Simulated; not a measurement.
Effort and miss along a sweep of kpoints.mp_grid.grid: CsInBr₃ (P4mm, 5 atoms in the cell)

```
CsInBr3
1.0
    5.77401     0.00000     0.00000
    0.00000     5.77401     0.00000
    0.00000     0.00000     5.77441
Cs In Br
1 1 3
Direct
  0.50000   0.50000   0.00573
  0.00000   0.00000   0.51460
  0.00000   0.50000   0.51366
  0.50000   0.00000   0.51366
  0.00000   0.00000   0.01403
```

Computed with LDA (PW92), default PAW files made with PBE (plane waves).

Base settings: kpoints.mp_grid.grid = 7 7 7; kpoints.mp_grid.shift = 0.5 0.5 0.5; hamiltonian.xc = lda; hamiltonian.pseudopotentials = {kind: paw} (the program's default PAW files); scf.occupations.method = gaussian; scf.occupations.width = 0.1 eV.

Misses are taken against the tightest run, 14 14 14, which need not be fully converged itself. The energy is the free energy per atom.

The count of work is k-points × plane waves × bands × iterations; it is no time, and leaves out set-up, grids and terms that scale otherwise. Core times come from one kind of shared machine and are given to one figure; runs under 30 s give none.

The starting cell comes from a database of computed structures (which also holds hypothetical and non-ambient phases and stackings), without a prior relaxation at this level. The program's pressure includes its estimate of the finite-basis (Pulay) stress.

The runs (kpoints.mp_grid.grid): 1 1 1 | 2 2 2 | 3 3 3 | 4 4 4 | 5 5 5 | 6 6 6 | 7 7 7 | 8 8 8 | 9 9 9 | 11 11 11 | 14 14 14.

**Question.** Which is the coarsest setting among those run that, with all tighter ones, holds the energy within 10 meV/atom of the reference, and what does it save?

**Answer.** 3 3 3, off by 3.2 meV/atom; it needs 0.034 of the reference's count of work.

**Question.** What does the step from 1 1 1 to 3 3 3 buy?

**Answer.** It takes the miss in the energy from 1200 to 3.2 meV/atom, for 3.6 times the count of work.

```csv
kpoints.mp_grid.grid,energy less reference (meV/atom),pressure less reference (GPa),count of work / reference,core time / reference (rough)
1 1 1,1214.39,4.51,0.0096,–
2 2 2,77.98,0.14,0.0064,–
3 3 3,-3.25,0.05,0.034,–
4 4 4,-0.71,0.03,0.027,–
5 5 5,-2.15,-0.03,0.080,–
6 6 6,2.23,0.03,0.092,–
7 7 7,-1.30,-0.02,0.15,–
8 8 8,0.31,0.00,0.18,–
9 9 9,0.40,0.01,0.33,0.4
11 11 11,0.08,0.00,0.64,0.7
14 14 14,0.00,0.00,1.0,1
```

Keys are those of the program.
